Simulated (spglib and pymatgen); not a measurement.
Space group P4₁2₁2 (No. 92); a = b = 8.619 Å, c = 4.634 Å, α = β = γ = 90.00°

```csv
atom,site,symmetry,x,y,z
As,4a,..2,0.4021,0.4021,0.0000
As,4a,..2,0.2159,0.2159,0.5000
O,8b,1,0.2447,0.0236,0.4261
O,8b,1,0.2356,0.3451,0.2296
O,4a,..2,0.0560,0.0560,0.0000
```

**Question.** Treat the ions as point charges As +5, O -2: what are the Madelung potentials and the lattice sum per formula unit?

**Answer.** Ewald energy -415.70 eV per As2O5 (-40109 kJ/mol). Potentials: As (4a at 0.402, 0.402, 0.000) -53.36 V, As (4a at 0.216, 0.216, 0.500) -53.57 V, O (8b at 0.245, 0.024, 0.426) 29.73 V, O (8b at 0.236, 0.345, 0.230) 28.58 V, O (4a) 31.73 V (zero of potential: the cell average). This is the point-charge term alone, without repulsion, polarisation or covalency.

Structure: Materials Project mp-555434, relaxed with DFT. By spglib and pymatgen, symprec 0.01 Å.
